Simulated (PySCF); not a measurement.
Gas-phase reaction: 2 GeH₄ + SiH + SiH₃ = 2 H₃SiGeH₃

Computed with PySCF and rigid-rotor harmonic-oscillator thermochemistry at 1 bar. † marks an energy on the PBE0/def2-TZVP geometry and frequencies. MP2 and CCSD(T) freeze the core. Open shells (unrestricted): SiH (multiplicity 2), SiH₃ (multiplicity 2); the rest are closed-shell singlets. Spin-orbit splitting is ignored; it lowers the true energy and changes the entropy of SiH. B3LYP is the form with VWN-RPA correlation. Ge: all electrons, no relativistic terms. MP2 isn't extrapolated to the basis-set limit. CCSD(T) isn't extrapolated to the basis-set limit.

```csv
level,"ΔH°(298 K), kJ"
B3LYP/def2-TZVP†,?
CCSD(T)/def2-SVP†,-463
MP2/def2-TZVPP†,-516
PBE/def2-TZVP†,-505
PBE0/def2-QZVP†,-508
r2SCAN/def2-TZVP†,?
ωB97X-V/def2-TZVP†,?
```

### Question
Fill in the missing entries.

### Answer

- B3LYP/def2-TZVP†, ΔH°(298 K), kJ: -477
- r2SCAN/def2-TZVP†, ΔH°(298 K), kJ: -513
- ωB97X-V/def2-TZVP†, ΔH°(298 K), kJ: -527
